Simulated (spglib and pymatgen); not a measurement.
# TlHg₅Br₁₁: a form to analyse

```cif
data_Br22Hg10Tl2
_chemical_formula_sum 'Tl2 Hg10 Br22'
_space_group_name_H-M_alt 'C2/m'
_space_group_IT_number 12
_space_group_name_Hall '-C 2y'
_cell_length_a 12.93417
_cell_length_b 15.74933
_cell_length_c 6.96008
_cell_angle_alpha 90.000
_cell_angle_beta 118.598
_cell_angle_gamma 90.000
loop_
_atom_site_label
_atom_site_type_symbol
_atom_site_symmetry_multiplicity
_atom_site_Wyckoff_symbol
_atom_site_fract_x
_atom_site_fract_y
_atom_site_fract_z
_atom_site_occupancy
Tl1 Tl 2 a 0.00000 0.00000 0.00000 1
Hg1 Hg 8 j 0.31785 0.33326 0.31515 1
Hg2 Hg 2 b 0.00000 0.50000 0.00000 1
Br1 Br 4 i 0.35164 0.00000 0.60895 1
Br2 Br 8 j 0.07814 0.21804 0.30165 1
Br3 Br 2 c 0.50000 0.50000 0.50000 1
Br4 Br 8 j 0.29353 0.12448 0.07316 1
```

### Question
With the formal charges Tl +1, Hg +2, Br -1, give the electrostatic site potentials and the Ewald energy per formula unit.

### Answer
Ewald energy -120.51 eV per TlHg5Br11 (-11628 kJ/mol). Potentials: Tl (2a) -6.77 V, Hg (8j) -14.08 V, Hg (2b) -14.79 V, Br (4i) 7.74 V, Br (8j at 0.078, 0.218, 0.302) 8.64 V, Br (2c) 9.63 V, Br (8j at 0.294, 0.124, 0.073) 8.09 V (zero of potential: the cell average). This is the point-charge term alone, without repulsion, polarisation or covalency.

The structure is the DFT-relaxed one (GGA, GGA+U or r2SCAN) of Materials Project entry mp-1208065. (spglib and pymatgen; tolerance 0.01 Å.)
